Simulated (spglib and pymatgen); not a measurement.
Hf$_{3}$Fe$_{2}$Si$_{3}$: a form to analyse

This cell was written in a non-standard basis with a shifted origin.

```
Hf3Fe2Si3
1.0
  -12.13903     5.71982    -0.27869
   12.49645    -1.37040    -5.96086
   -0.18078     0.65770    -5.27331
Fe Hf Si
4 6 6
Direct
  0.12014   0.10069   0.58685
  0.12014   0.76375   0.92379
  0.68070   0.16125   0.40517
  0.68070   0.82431   0.74211
  0.26358   0.57566   0.82500
  0.97839   0.42711   0.54393
  0.97839   0.15383   0.81721
  0.82245   0.77117   0.51175
  0.82245   0.49789   0.78503
  0.53726   0.34934   0.50396
  0.28877   0.39329   0.95699
  0.56398   0.87606   0.92380
  0.23686   0.04894   0.40516
  0.28877   0.80841   0.54187
  0.51207   0.53171   0.37197
  0.51207   0.11659   0.78709
```

Task: Reduce this cell to its standard setting and name the space group.

Result: Orthorhombic, point group mmm, Pearson symbol oS32; the primitive cell holds 16 atoms. Sites, in one of the equivalent choices of origin:

Space group Cmcm (No. 63); a = 3.8538 Å, b = 9.9116 Å, c = 12.8568 Å, α = β = γ = 90.00°

```json
[
 {"atom": "Hf", "site": "8f", "symmetry": "m..", "x": "0.0000", "y": "0.0780", "z": "0.1134"},
 {"atom": "Hf", "site": "4c", "symmetry": "m2m", "x": "0.0000", "y": "0.3632", "z": "0.2500"},
 {"atom": "Fe", "site": "8f", "symmetry": "m..", "x": "0.0000", "y": "0.2197", "z": "0.5815"},
 {"atom": "Si", "site": "8f", "symmetry": "m..", "x": "0.0000", "y": "0.3883", "z": "0.0424"},
 {"atom": "Si", "site": "4c", "symmetry": "m2m", "x": "0.0000", "y": "0.6636", "z": "0.2500"}
]
```

Structure: Materials Project mp-1105701, relaxed with DFT. (spglib and pymatgen; tolerance 0.01 Å.)
